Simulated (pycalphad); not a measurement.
All values are pycalphad results on the COST 507 light-alloy database (1999) (1 atm), not direct measurements. These are 1990s assessments: newer ones move some temperatures and phases. Phase fractions are per mole of atoms. Diffusion is slow at the low end, where real alloys seldom reach equilibrium.

Give the equilibrium state of Mg-10.86Li-0.24Al (at.%) at 470 K.

hcp, fraction 0.998, with 10.8 Li, 0.17 Al at.%; ALLI, fraction 0.002, with 50.0 Li, 45.8 Al at.%.

Give the equilibrium state of Mg-10.86Li-0.24Al (at.%) at 890 K.

hcp, fraction 0.775, with 10.1 Li, 0.15 Al at.%; liquid, fraction 0.225, with 13.4 Li, 0.55 Al at.%.

Database names, with the compositions (at.%) that they take in these runs: ALLI: Li 50 Al 46 Mg 4.
